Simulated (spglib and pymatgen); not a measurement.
Space group C2/m (No. 12); a = 10.405 Å, b = 3.363 Å, c = 5.495 Å, α = 90.00°, β = 105.72°, γ = 90.00°

```tsv
atom	site	symmetry	x	y	z
Ho	4i	m	0.3943	0.0000	0.1840
Cr	4i	m	0.1560	0.0000	0.3865
C	4i	m	0.2142	0.5000	0.2698
C	2c	2/m	0.5000	0.5000	0.5000
```

**Question.** Describe the stacking of atomic layers parallel to (001) and the surface mesh of an ideal cut.

**Answer.** Surface mesh 3.363 Å × 5.467 Å, angle 107.9°, area 17.49 Å². The stacking repeats (up to a lateral shift) every 5.289 Å. Layers (atoms within 0.1 Å grouped), per mesh:

```
layer  height (Å)  atoms  gap to next (Å)
-----  ----------  -----  ---------------
1            0.00     Ho             0.45
2            0.45      C             0.62
3            1.07     Cr             0.60
4            1.67      C             0.60
5            2.27     Cr             0.62
6            2.89      C             0.45
7            3.34     Ho             1.95
```

Structure: Materials Project mp-8499, relaxed with DFT. Worked out with spglib and pymatgen to 0.01 Å.
